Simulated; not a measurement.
# What each level gives and costs: RbMgSbO3 (P1, 6 atoms in the cell)

```
RbMgSbO3
1.0
    3.14301     1.81462     3.76959
   -3.14301     1.81462     3.76959
    0.00000    -3.62923     3.76959
Rb Mg Sb O
1 1 1 3
Direct
  0.89736   0.88883   0.89801
  0.32144   0.32068   0.32006
  0.56864   0.57425   0.56001
  0.49136   0.49232   0.96926
  0.96886   0.50192   0.49343
  0.49281   0.96247   0.49969
```

Program: an electronic-structure code, default PAW files made with PBE; each row names its functional.

Base settings: basis.ecutwfc = 30.9 Ry; kpoints.mp_grid.grid = 3 3 3; kpoints.mp_grid.shift = 0.5 0.5 0.5; hamiltonian.xc = hse06; hamiltonian.pseudopotentials = {kind: paw} (the program's default PAW files); scf.occupations.method = fixed.

Differences are taken from HSE06, a reference of convenience: it is no measurement, and no ranking of the functionals follows.

Core times come from one kind of shared machine and are given to one figure; runs under 30 s give none.

The starting cell comes from a database of computed structures (which also holds hypothetical and non-ambient phases and stackings), without a prior relaxation at this level. Its atoms were displaced at random from the sites of space group no. 160. Spin-orbit coupling is off. In the base run, forces exceed 1 eV/Å. The program's pressure includes its estimate of the finite-basis (Pulay) stress. The shifted mesh does not hold Γ, so a gap read on it misses any band edge there.

```tsv
level	gap on the mesh less reference (eV)	pressure less reference (GPa)	largest difference in the force on any atom (eV/Å)	core time / reference (rough)
PBEsol	-1.088	0.53	0.700	–
PBE0	0.718	-0.04	0.009	1
HSE06	0.000	0.00	0.000	1
```

Keys are those of the program.
